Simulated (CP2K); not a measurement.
A user runs CP2K on RuO2 (P4_2/mnm, 6 atoms in the cell) and asks whether the run is sound. The aim is a self-consistent single point with DFT PBEsol, GPW, DZVP-MOLOPT-SR-GTH basis, GTH-PBE potentials (GTH_POTENTIALS).

Cell that was meant: a = 4.5251 Å, b = 4.5251 Å, c = 3.1409 Å, α = 90.00°, β = 90.00°, γ = 90.00°.

Part of the input:

```
      A 4.52508400 0.00000000 0.00000000
      B 0.00000000 4.52508400 0.00000000
      C 0.00000000 0.00000000 3.14089800
      MULTIPLE_UNIT_CELL 2 1 1
      PERIODIC XYZ
    &END CELL
    &COORD
```

Output, abridged:

```
 GLOBAL| Method name                                                        CP2K
   [... lines left out ...]
                        No outer SCF

 Extrapolation method: initial_guess

 Number of electrons:                                                         56
 Number of occupied orbitals:                                                 28
 Number of molecular orbitals:                                                38

 Number of orbital functions:                                                104
 Number of independent orbital functions:                                    104
 SCF WAVEFUNCTION OPTIMIZATION

  Step     Update method      Time    Convergence         Total energy    Change
     1 NoMix/Diag. 0.20E+00      -     0.92734473      -253.0647957005 -2.53E+02
     2 Broy./Diag. 0.20E+00      -     0.33224928      -253.1567291093 -9.19E-02
     3 Broy./Diag. 0.20E+00      -     0.74698123      -253.9665021641 -8.10E-01
     4 Broy./Diag. 0.20E+00      -     0.55779540      -253.1665441436  8.00E-01
     5 Broy./Diag. 0.20E+00      -     0.32669863      -253.4873429758 -3.21E-01
     6 Broy./Diag. 0.20E+00      -     0.16489096      -253.3561680573  1.31E-01
   [... 26 lines left out ...]
    33 Broy./Diag. 0.20E+00      -     0.00000072      -252.8620212671  2.16E-06
    34 Broy./Diag. 0.20E+00      -     0.00000015      -252.8620203184  9.49E-07
    35 Broy./Diag. 0.20E+00      -     0.00000017      -252.8620196925  6.26E-07
    36 Broy./Diag. 0.20E+00      -     0.00000005      -252.8620191696  5.23E-07
  *** SCF run converged in    36 steps ***

  Overlap energy of the core charge distribution:               0.00000000000932
  Self energy of the core charge distribution:               -501.99444084675281
  Core Hamiltonian energy:                                    124.45260366518123
  Hartree energy:                                             157.97947898874867
  Exchange-correlation energy:                                -33.29922042740453
  Smearing free energy correction:                             -0.00044054947773
  Fermi energy:                                                 0.07296685882780

  Total energy:                                              -252.86201916958510

 ENERGY| Total FORCE_EVAL ( QS ) energy [hartree]           -252.862018961863470

   [... lines left out ...]
 STRESS|                        x                   y                   z
 STRESS|      x       -1.13161002838E+05   2.76156519033E+04   3.38704510885E-03
 STRESS|      y        2.76156519033E+04  -8.14066076273E+04   4.05989595384E-03
 STRESS|      z        3.38704510885E-03   4.05989595384E-03  -1.18854200868E+05
 STRESS| 1/3 Trace                                            -1.04473937111E+05
```

**Question.** Is this run sound? If not, what is wrong?

**Answer.** The run is not sound. The fault is a cell multiplied without its atoms. The repeat must be given for both the cell and the atoms. To fix it, give the repeat in both places, or in neither. The run converged in 36 iterations without an error; against the sound input the free energy goes up by 1.11 eV/atom, the pressure goes from -8.67 to -10.45 GPa and the largest force goes from 0.217 to 6.376 eV/Å.

The sound input it was made from differs as follows (other fixes are possible):
```diff
-      MULTIPLE_UNIT_CELL 2 1 1
```

With that input, the run converged in 18 iterations: free energy E − TS -6887.4002 eV; Fermi level (on the code's own zero) 9.68 eV; pressure -8.67 GPa; largest force (vector length) 0.217 eV/Å (DFT PBEsol, GPW, DZVP-MOLOPT-SR-GTH basis, GTH-PBE potentials (GTH_POTENTIALS)).

On the sound input: the starting cell comes from a database of computed structures (which also holds hypothetical and non-ambient phases and stackings), without a prior relaxation at this level. Its lattice was rescaled by a random factor within 2.5 % of one. Spin polarisation is off. Values carry the incompleteness of an atom-centred basis. The potentials were made for another functional than the one used. With a pressure of about -9 GPa the cell is away from its equilibrium volume at this level.
